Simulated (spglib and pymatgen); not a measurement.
## In₂Ni₃S₂: a form to analyse

```
CELL_PARAMETERS angstrom
      2.68884     1.55240     4.49403
     -2.68884     1.55240     4.49403
      0.00000    -3.10480     4.49403
ATOMIC_POSITIONS crystal
  In 0.50000 0.50000 0.50000
  In 0.00000 0.00000 0.00000
  Ni 0.50000 0.00000 0.00000
  Ni 0.00000 0.50000 0.00000
  Ni 0.00000 0.00000 0.50000
  S  0.72308 0.72308 0.72308
  S  0.27692 0.27692 0.27692
```

Question: Give it as an XYZ file.

Answer: 
```xyz
7
Lattice="2.6888 1.5524 4.4940 -2.6888 1.5524 4.4940 0.0000 -3.1048 4.4940" Properties=species:S:1:pos:R:3 pbc="T T T"
In     0.0000     0.0000     6.7410
In     2.6888     1.5524     4.4940
Ni    -1.3444     2.3286     6.7410
Ni    -1.3444     0.7762     2.2470
Ni     0.0000    -1.5524     2.2470
S      0.0000     0.0000     9.7486
S      0.0000     0.0000     3.7335
```

Structure: Materials Project mp-20708, relaxed with DFT. By spglib and pymatgen, symprec 0.01 Å.
